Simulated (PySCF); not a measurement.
Gas-phase reaction: 4 BH3 + 3 N → 3 H2BNH2 + B

Energies from PySCF, thermal terms from the rigid-rotor harmonic-oscillator model, ideal gas at 1 bar. † marks an energy on the PBE0/def2-TZVP geometry and frequencies; other levels use their own. MP2 freezes the core. 6-31G* has spherical d functions here. Open shells (unrestricted): N (multiplicity 4), B (multiplicity 2, electronic degeneracy 6); the rest are closed-shell singlets. Spin-orbit splitting is ignored; it lowers the true energy and changes the entropy of B. B3LYP is the form with VWN-RPA correlation. H2BNH2: computed as isolated molecules; such fragments, hydroxides, amides, oligomers or adducts are transient or little studied in the gas. MP2 isn't extrapolated to the basis-set limit; its ΔH°(298 K) is -1401.1 kJ in def2-SVP and -1481.4 kJ in def2-TZVPP. The harmonic model lacks anharmonicity and excited electronic states, which grow with temperature; levels with a mode under 35 cm⁻¹ are left out.

| level | ΔE electronic, kJ | ΔH°(298 K), kJ | ΔS°(298 K), J/K | ΔG°(1800 K), kJ |
|---|---|---|---|---|
| B3LYP/6-31G* | -1493 | -1413 | -374 | -714 |
| B3LYP/def2-TZVP† | -1580 | -1495 | -375 | -792 |
| M06-2X/def2-TZVP† | -1571 | -1487 | -375 | -784 |
| MP2/def2-TZVPP† | -1566 | -1481 | -375 | -778 |
| PBE/def2-TZVP† | -1714 | -1630 | -375 | -927 |
| PBE0/def2-SVP† | -1632 | -1547 | -375 | -844 |
| r2SCAN/def2-TZVP† | -1565 | -1480 | -375 | -777 |
| ωB97X-V/def2-TZVP† | -1585 | -1501 | -375 | -798 |
ΔH° is lowest at PBE/def2-TZVP† and highest at B3LYP/6-31G*. No reference value is set beside these.
